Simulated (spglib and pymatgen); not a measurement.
```cif
data_Cs8Mo12O40
_chemical_formula_sum 'Cs8 Mo12 O40'
_space_group_name_H-M_alt 'C2/c'
_space_group_IT_number 15
_space_group_name_Hall '-C 2yc'
_cell_length_a 14.55778
_cell_length_b 8.48326
_cell_length_c 9.48662
_cell_angle_alpha 90.000
_cell_angle_beta 97.262
_cell_angle_gamma 90.000
loop_
_atom_site_label
_atom_site_type_symbol
_atom_site_symmetry_multiplicity
_atom_site_Wyckoff_symbol
_atom_site_fract_x
_atom_site_fract_y
_atom_site_fract_z
_atom_site_occupancy
Cs1 Cs 8 f 0.17840 0.42160 0.16080 1
Mo1 Mo 4 e 0.00000 0.72900 0.25000 1
Mo2 Mo 8 f 0.10490 0.06790 0.52440 1
O1 O 8 f 0.45260 0.10300 0.12000 1
O2 O 8 f 0.38400 0.29040 0.31620 1
O3 O 8 f 0.02390 0.07030 0.90430 1
O4 O 8 f 0.14020 0.18850 0.39720 1
O5 O 8 f 0.19330 0.06170 0.07840 1
```

Task: Compute the powder pattern for Mo Kα radiation (λ = 0.71073 Å).

Result: Simulated powder pattern, Mo Kα, λ = 0.71073 Å (kinematic, ideal powder, no thermal factors, no anomalous dispersion; the 30 strongest lines at most, above 1 %, up to 2θ = 45°):

```tsv
2θ (°)	d (Å)	I/Imax (%)	hkl
5.57	7.315	16	(110)
6.83	5.963	21	(-1 1 1)
7.27	5.604	21	(111)
9.61	4.242	18	(020)
9.73	4.192	30	(-2 0 2)
10.22	3.992	13	(-3 1 1)
10.55	3.867	23	(021)
10.60	3.847	100	(112)
10.93	3.732	18	(202)
11.09	3.678	81	(311)
11.15	3.657	16	(220)
11.71	3.485	100	(-2 2 1)
12.95	3.150	20	(022)
13.35	3.057	56	(-4 0 2)
13.69	2.982	45	(-2 2 2)
13.74	2.970	29	(312)
13.83	2.952	19	(-1 1 3)
14.94	2.734	41	(510)
15.45	2.644	14	(131)
17.59	2.324	29	(331)+(-2 0 4)
17.91	2.283	37	(-1 1 4)
18.82	2.174	15	(-4 2 3)
19.78	2.069	13	(041)
19.93	2.054	54	(133)
20.34	2.012	16	(-5 3 1)
20.43	2.004	14	(-2 4 1)
24.77	1.657	13	(-6 2 4)
25.25	1.626	19	(-4 4 3)
25.45	1.613	18	(731)
26.71	1.538	21	(-3 3 5)+(-7 3 3)
```

Coordinates from mp-1193056 of the Materials Project (computed, not measured). (spglib and pymatgen; tolerance 0.01 Å.)
